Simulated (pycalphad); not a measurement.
All values are pycalphad results on the COST 507 light-alloy database (1999) (1 atm), not direct measurements. These are 1990s assessments: newer ones move some temperatures and phases. Amounts are mole fractions of atoms.

Problem. Give the equilibrium state of Li-85.6Al (at.%) at 327 °C.

Solution. 
```
T = 600.00 K, P = 101325 Pa, N = 1 mol of atoms
G = -24924 J/mol, H = 2890 J/mol, S = 46.36 J/(mol K)  (SER reference)
chemical potentials (J/mol): Li -52486, Al -20288
phase             fraction      x(Li)      x(Al)
FCC_A1              0.7822     0.0540     0.9460
ALLI                0.2178     0.4672     0.5328
```

Problem. Give the equilibrium state of Li-85.6Al (at.%) at 627 °C.

Solution. FCC_A1, fraction 0.640, with 88.3 Al at.%; LIQUID, fraction 0.360, with 80.7 Al at.%.

Database names, with the compositions (at.%) that they take in these runs: ALLI: Al 52-54 Li 46-48. FCC_A1 is fcc.
